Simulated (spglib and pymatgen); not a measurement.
```
CELL_PARAMETERS angstrom
      7.59099     0.00000     0.00000
      0.00000     6.91070     0.00000
      0.00000     0.00000     5.72858
ATOMIC_POSITIONS crystal
  Pr 0.96901 0.75000 0.35345
  Pr 0.03099 0.25000 0.64655
  Pr 0.53099 0.25000 0.85345
  Pr 0.46901 0.75000 0.14655
  Si 0.62637 0.75000 0.64941
  Si 0.37363 0.25000 0.35059
  Si 0.87363 0.25000 0.14941
  Si 0.12637 0.75000 0.85059
  Pd 0.82683 0.55262 0.90770
  Pd 0.17317 0.44738 0.09230
  Pd 0.67317 0.44738 0.40770
  Pd 0.32683 0.55262 0.59230
  Pd 0.32683 0.94738 0.59230
  Pd 0.67317 0.05262 0.40770
  Pd 0.17317 0.05262 0.09230
  Pd 0.82683 0.94738 0.90770
```

Task: Give the reciprocal lattice vectors (with 2π) and the volume of the Brillouin zone.

Result: rows in 1/Å:
```
0.8277  0.0000  0.0000
0.0000  0.9092  0.0000
0.0000  0.0000  1.0968
```

Zone volume 0.8254 Å⁻³.

Task: How many irreducible k-points remain of a Γ-centred 4×4×4 mesh, with time reversal?

Result: 27 of 64.

Structure: Materials Project mp-1189045, relaxed with DFT. (spglib and pymatgen; tolerance 0.01 Å.)
